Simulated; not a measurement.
The cell below is in an arbitrary setting: basis, origin, orientation and order of atoms are not standard.

```yaml
crystal:
  lattice:
    - [-1.43383, -5.70360, -8.23303]
    - [-7.59989, -4.78223, -0.26431]
    - [-6.89308, -5.63343, -5.18679]
  atoms:
    - { symbol: Si, position: [0.13329, 0.68331, 0.30011] }
    - { symbol: Si, position: [0.51330, 0.12331, 0.42010] }
    - { symbol: Si, position: [0.13329, 0.43331, 0.80011] }
    - { symbol: Si, position: [0.51330, 0.37331, 0.92010] }
    - { symbol: Zr, position: [0.82330, 0.02831, 0.61010] }
    - { symbol: Zr, position: [0.82330, 0.77831, 0.11010] }
```

Question: Determine the space group and list the independent atoms.

Answer: Orthorhombic, point group mmm, Pearson symbol oF24; the primitive cell holds 6 atoms. Sites, in one of the equivalent choices of origin:

Space group Fddd, origin choice 1 (No. 70); a = 5.1153 Å, b = 8.6979 Å, c = 8.9832 Å, α = β = γ = 90.00°

```csv
atom,site,symmetry,x,y,z
Si,16f,.2.,0.0000,0.3450,0.0000
Zr,8a,222,0.0000,0.0000,0.0000
```

Relaxed structure: PBE, not spin-polarised, no dispersion term. The cell is a decorated prototype, which may or may not be a known phase. Analysis: spglib and pymatgen, 0.01 Å.
